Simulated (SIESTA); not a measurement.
SIESTA run on GaN (F-43m, 2 atoms in the cell): self-consistent single point.

Computed with SIESTA with GGA PBEsol, numerical atomic orbitals TZP, PseudoDojo PBEsol standard norm-conserving potentials (rewritten from UPF to PSML).

```
CELL_PARAMETERS angstrom
      0.00000     2.27806     2.27806
      2.27806     0.00000     2.27806
      2.27806     2.27806     0.00000
ATOMIC_POSITIONS crystal
  Ga 0.00000 0.00000 0.00000
  N  0.75000 0.75000 0.75000
```

Reference input (self-consistent single point, DFT, GGA PBE, numerical atomic orbitals TZP, PseudoDojo PBE standard norm-conserving potentials (rewritten from UPF to PSML)): XC.functional = GGA; XC.authors = PBE; potentials = PseudoDojo PBE standard; PAO.BasisSize = TZP; PAO.EnergyShift = 0.01 Ry; MeshCutoff = 400 Ry; kgrid.MonkhorstPack = 6 6 6; OccupationFunction = FD; ElectronicTemperature = 10 K; MaxSCFIterations = 150; SCF.Mixer.Method = Pulay; SCF.Mixer.Weight = 0.25. This run's input differs from it in these lines:

```diff
@@ -1,2 +1,2 @@
-# files in the folder: Ga.psml N.psml (PseudoDojo PBE standard)
+# files in the folder: Ga.psml N.psml (PseudoDojo PBEsol standard)
 SystemName  GaN
@@ -23,3 +23,3 @@
 XC.functional                GGA
-XC.authors                   PBE
+XC.authors                   PBEsol
 PAO.BasisSize                TZP
```

Output, abridged:

```
        iscf     Eharris(eV)        E_KS(eV)     FreeEng(eV)     dDmax    Ef(eV) dHmax(eV)
   scf:    1    -2351.359628    -2356.890974    -2356.890974  1.592950 -5.692969  7.272625
   scf:    2    -2360.161113    -2358.888682    -2358.888682  0.125892 -4.833365  2.537411
   scf:    3    -2359.166719    -2359.081909    -2359.081909  0.078044 -4.550462  0.994885
   scf:    4    -2359.104386    -2359.094661    -2359.094661  0.038749 -4.585377  0.029820
   scf:    5    -2359.094691    -2359.094687    -2359.094687  0.002286 -4.575100  0.011404
   scf:    6    -2359.094717    -2359.094706    -2359.094706  0.003430 -4.568149  0.000578
   scf:    7    -2359.094706    -2359.094706    -2359.094706  0.000099 -4.567905  0.001408
   scf:    8    -2359.094706    -2359.094706    -2359.094706  0.000064 -4.568107  0.000011
SCF Convergence by DM+H criterion
max |DM_out - DM_in|         :     0.0000637865
max |H_out - H_in|      (eV) :     0.0000110614
SCF cycle converged after 8 iterations

Using DM_out to compute the final energy and forces

siesta: E_KS(eV) =            -2359.0947

siesta: E_KS - E_eggbox =     -2359.0947

siesta: Atomic forces (eV/Ang):
     1   -0.001267   -0.001267   -0.001267
     2    0.001269    0.001269    0.001269
   Tot    0.000002    0.000002    0.000002
   Max    0.001269
   Res    0.001268    sqrt( Sum f_i^2 / 3N )
   Max    0.001269    constrained

Stress tensor Voigt[x,y,z,yz,xz,xy] (kbar):       53.54       53.54       53.54       -0.64       -0.64       -0.64
(Free)E + p*V (eV/cell)    -2359.8849
Target enthalpy (eV/cell)    -2359.0947

siesta: Program's energy decomposition (eV):
siesta: FreeEng =     -2359.094706

   [... lines left out ...]
siesta: Cell volume =         23.644340 Ang**3
siesta:         -53.54310304        -53.83671457  kBar
   [... lines left out ...]
               3Pdx2-y2
   2  5.471   1.301  -0.227   0.485   0.884   0.884   0.884  -0.345  -0.345
             -0.345   0.748   0.748   0.748   0.011   0.011   0.009   0.011

              0.009

mulliken: Qtot =       18.000

Mulliken Atomic Populations:
Atom #   charge [q] valence [e]  Species
     1     0.471247   12.528753  Ga
     2    -0.471247    5.471247  N
 Total    -0.000000
```

The run converged in 8 iterations. Against the reference run the pressure goes from 0.43 to -5.35 GPa, the largest force stays at 0.002 eV/Å and the gap on the mesh goes from 1.580 to 1.537 eV.

The starting cell comes from a database of computed structures (which also holds hypothetical and non-ambient phases and stackings), without a prior relaxation at this level. Its lattice was rescaled by a random factor within 2.5 % of one. Values carry the incompleteness of an atom-centred basis. With a pressure of about -5 GPa the cell is away from its equilibrium volume at this level.

Cost on one core of a shared machine: roughly 40 s.
